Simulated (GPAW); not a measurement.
**A short convergence ladder for Cd (P-3m1, 2 atoms in the cell)**

```
Cd
1.0
    1.48553    -2.57301     0.00000
    1.48553     2.57301     0.00000
    0.00000     0.00000     5.60314
Cd
2
Direct
  0.33333   0.66667   0.25892
  0.66667   0.33333   0.75000
```

Base method: PBE, GPAW PAW datasets PBE (gpaw-data 1.0.1) (plane waves; GPAW).

Base settings: mode = pw; ecut = 600 eV; xc = PBE; kpts = 5 5 2; mesh shift (steps) = 0 0 0; occupations.name = methfessel-paxton; occupations.width = 0.1 eV; occupations.order = 0; nbands = -10; convergence.forces = 0.001 eV/Å.

Core times come from one kind of shared machine, to one figure; runs under 30 s give none.

**The relaxed cell against the cutoff**

On Cd (P6_3/mmc, 2 atoms in the cell): atoms on their sites.

In this ladder: convergence.density = 1e-05 e/electron; optimizer = LBFGS; fmax = 0.02 eV/Å.

The mesh stays at the base's, so the ladder's end is converged at best in this setting alone.

Only quantities that move along the ladder and can be compared are tabulated.

```csv
ecut,relaxed volume (Å³/atom),relaxation steps,core time / last (rough)
300 eV,20.806,5,–
360 eV,20.472,7,–
420 eV,21.495,4,–
510 eV,22.435,5,–
600 eV,22.630,5,0.5
720 eV,22.637,5,0.5
900 eV,22.638,5,0.8
1200 eV,22.638,5,1
```

Coarsest ecut that holds the relaxed volume within 0.023 Å³/atom of the last step, with all finer ones: 600 eV; the step before is off by 0.20 Å³/atom.

At the lowest cutoff the cell relaxes to a volume 8.1 % smaller than at the highest.

On the base run: the starting cell has typed, rounded lattice constants, without a prior relaxation at this level. Its lattice was rescaled by up to half a per cent. One atom was moved a little off its site on purpose. Without a gap this mesh is coarse (it stands for a supercell whose shortest vector is 11 Å).
